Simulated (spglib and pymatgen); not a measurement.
## HoCuPb in P6₃mc

Space group P6₃mc (No. 186); a = b = 4.5586 Å, c = 7.3391 Å, α = β = 90.00°, γ = 120.00°

| atom | site | symmetry | x | y | z |
|---|---|---|---|---|---|
| Ho | 2a | 3m. | 0.0000 | 0.0000 | 0.4840 |
| Cu | 2b | 3m. | 0.6667 | 0.3333 | 0.3160 |
| Pb | 2b | 3m. | 0.3333 | 0.6667 | 0.2145 |

List all atoms of the conventional cell.

6 atoms, in fractional coordinates:

```tsv
atom	x	y	z
Ho	0.0000	0.0000	0.4840
Ho	0.0000	0.0000	0.9840
Cu	0.3333	0.6667	0.8160
Cu	0.6667	0.3333	0.3160
Pb	0.3333	0.6667	0.2145
Pb	0.6667	0.3333	0.7145
```

Structure: Materials Project mp-16750, relaxed with DFT. Analysis: spglib and pymatgen, 0.01 Å.
